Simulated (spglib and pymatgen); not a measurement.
## Dy₂Nb₂Fe₁₅ structure problem

Space group P6₃/mmc (No. 194); a = b = 8.492 Å, c = 8.475 Å, α = β = 90.00°, γ = 120.00°

```tsv
atom	site	symmetry	x	y	z
Dy	2b	-6m2	0.0000	0.0000	0.2500
Dy	2d	-6m2	0.6667	0.3333	0.2500
Nb	4f	3m.	0.3333	0.6667	0.0991
Fe	6g	.2/m.	0.5000	0.5000	0.5000
Fe	12j	m..	0.0284	0.3582	0.2500
Fe	12k	.m.	0.3259	0.1630	0.0116
```

Q: Compute the powder pattern for Mo Kα radiation (λ = 0.71073 Å).

A: Simulated powder pattern, Mo Kα, λ = 0.71073 Å (kinematic, ideal powder, no thermal factors, no anomalous dispersion; the 30 strongest lines at most, above 1 %, up to 2θ = 45°):

```
2θ (°)  d (Å)  I/Imax (%)         hkl
------  -----  ----------  ----------
9.60    4.246          12  (1 1 -2 0)
13.61   2.999          30  (1 1 -2 2)
14.70   2.777         6.1  (2 0 -2 2)
15.49   2.637          18  (1 0 -1 3)
16.67   2.452          56  (3 0 -3 0)
17.59   2.324         9.3  (2 1 -3 2)
18.25   2.240          35  (2 0 -2 3)
19.27   2.123          67  (2 2 -4 0)
19.28   2.122         100  (3 0 -3 2)
19.31   2.119          31      (0004)
20.66   1.981          25  (2 1 -3 3)
21.58   1.898          21  (2 2 -4 2)
24.82   1.654         7.3  (3 1 -4 3)
25.62   1.603         8.1  (3 0 -3 4)
27.39   1.501          11  (4 1 -5 2)
27.41   1.500          17  (2 2 -4 4)
28.40   1.449          15  (3 2 -5 3)
29.08   1.415         9.7  (3 3 -6 0)
30.70   1.342          20  (3 3 -6 2)
30.75   1.340          10  (1 1 -2 6)
31.61   1.305         5.6  (5 0 -5 3)
33.11   1.247         8.9  (4 2 -6 3)
33.71   1.226          24  (6 0 -6 0)
33.76   1.224          28  (3 0 -3 6)
34.55   1.197         7.4  (5 1 -6 3)
39.12   1.062         8.3  (4 4 -8 0)
39.14   1.061          14  (6 0 -6 4)
39.16   1.060          10  (4 1 -5 6)
41.64   1.000          12  (3 3 -6 6)
43.49   0.959         6.0  (6 2 -8 3)
```

Structure: Materials Project mp-1197659, relaxed with DFT. (spglib and pymatgen; tolerance 0.01 Å.)
